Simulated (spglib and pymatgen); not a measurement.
Dy(CoGe)2: tetragonal, a = 3.9188 Å, b = 3.9188 Å, c = 10.0487 Å, α = 90.00°, β = 90.00°, γ = 90.00°.

Problem. Give the spacings of the planes (323) and (1 3 -2) and the angle between them.

Solution. d(323) = 1.034 Å, d(1 3 -2) = 1.203 Å, angle between normals 49.1°; both lie in the zone [-13 9 7].

Problem. Give the spacings of the planes (0 1 -1) and (2 1 -2) and the angle between them.

Solution. d(0 1 -1) = 3.651 Å, d(2 1 -2) = 1.655 Å, angle between normals 59.1°; both lie in the zone [-1 -2 -2].

Problem. Give the spacings of the planes (210) and (110) and the angle between them.

Solution. d(210) = 1.753 Å, d(110) = 2.771 Å, angle between normals 18.4°; both lie in the zone [001].

Coordinates from mp-19771 of the Materials Project (computed, not measured). (spglib and pymatgen; tolerance 0.01 Å.)
